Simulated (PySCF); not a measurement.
Gas-phase reaction: N + 2 O = NO2

Energies from PySCF, thermal terms from the rigid-rotor harmonic-oscillator model, ideal gas at 1 bar. The comparison is the NASA 1993 polynomial table, which mixes measured and estimated data. † marks an energy on the PBE0/def2-TZVP geometry and frequencies; other levels use their own. MP2 freezes the core. 6-31G* has spherical d functions here. Open shells (unrestricted): N (multiplicity 4), O (multiplicity 3), NO2 (multiplicity 2). Spin-orbit splitting is ignored; it lowers the true energy and changes the entropy of O. MP2 isn't extrapolated to the basis-set limit.

```json
[
 {"level": "table", "ΔH°(298 K), kJ": "-936.8"},
 {"level": "BLYP/def2-TZVP†", "ΔH°(298 K), kJ": "-1045.3"},
 {"level": "HF/6-31G*", "ΔH°(298 K), kJ": "-187.5"},
 {"level": "MP2/def2-TZVPP†", "ΔH°(298 K), kJ": "(withheld)"},
 {"level": "PBE/def2-SVP", "ΔH°(298 K), kJ": "(withheld)"},
 {"level": "PBE0/def2-QZVP†", "ΔH°(298 K), kJ": "(withheld)"},
 {"level": "r2SCAN/def2-TZVP†", "ΔH°(298 K), kJ": "-981.5"}
]
```

Q: Complete the blanks.

A: 
- MP2/def2-TZVPP†, ΔH°(298 K), kJ: -965.6
- PBE/def2-SVP, ΔH°(298 K), kJ: -1144.0
- PBE0/def2-QZVP†, ΔH°(298 K), kJ: -963.2
